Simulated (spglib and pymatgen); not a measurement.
LaAlRh: one structure

Input:

```yaml
crystal:
  lattice:
    - [7.28148, 0.00000, 0.00000]
    - [0.00000, 4.27319, 0.00000]
    - [0.00000, 0.00000, 16.15869]
  atoms:
    - { symbol: La, position: [0.01639, 0.25000, 0.28121] }
    - { symbol: La, position: [0.98361, 0.75000, 0.71879] }
    - { symbol: La, position: [0.48361, 0.75000, 0.78121] }
    - { symbol: La, position: [0.51639, 0.25000, 0.21879] }
    - { symbol: La, position: [0.15549, 0.25000, 0.06059] }
    - { symbol: La, position: [0.84451, 0.75000, 0.93941] }
    - { symbol: La, position: [0.34451, 0.75000, 0.56059] }
    - { symbol: La, position: [0.65549, 0.25000, 0.43941] }
    - { symbol: Al, position: [0.15743, 0.25000, 0.85279] }
    - { symbol: Al, position: [0.84257, 0.75000, 0.14721] }
    - { symbol: Al, position: [0.34257, 0.75000, 0.35279] }
    - { symbol: Al, position: [0.65743, 0.25000, 0.64721] }
    - { symbol: Al, position: [0.00683, 0.25000, 0.55866] }
    - { symbol: Al, position: [0.99317, 0.75000, 0.44134] }
    - { symbol: Al, position: [0.49317, 0.75000, 0.05866] }
    - { symbol: Al, position: [0.50683, 0.25000, 0.94134] }
    - { symbol: Rh, position: [0.27802, 0.25000, 0.67837] }
    - { symbol: Rh, position: [0.72198, 0.75000, 0.32163] }
    - { symbol: Rh, position: [0.22198, 0.75000, 0.17837] }
    - { symbol: Rh, position: [0.77802, 0.25000, 0.82163] }
    - { symbol: Rh, position: [0.21214, 0.25000, 0.42576] }
    - { symbol: Rh, position: [0.78786, 0.75000, 0.57424] }
    - { symbol: Rh, position: [0.28786, 0.75000, 0.92576] }
    - { symbol: Rh, position: [0.71214, 0.25000, 0.07424] }
```

Q: Find the space group, the conventional cell and the occupied Wyckoff positions.

A: Orthorhombic, point group mmm, Pearson symbol oP24; the primitive cell holds 24 atoms. Sites, in one of the equivalent choices of origin:

Space group Pnma (No. 62); a = 7.2815 Å, b = 4.2732 Å, c = 16.1587 Å, α = 90.00°, β = 90.00°, γ = 90.00°

```csv
atom,site,symmetry,x,y,z
La,4c,.m.,0.0164,0.2500,0.2812
La,4c,.m.,0.1555,0.2500,0.0606
Al,4c,.m.,0.1574,0.2500,0.8528
Al,4c,.m.,0.0068,0.2500,0.5587
Rh,4c,.m.,0.2220,0.7500,0.1784
Rh,4c,.m.,0.2121,0.2500,0.4258
```

Structure: Materials Project mp-1211543, relaxed with DFT. (spglib and pymatgen; tolerance 0.01 Å.)
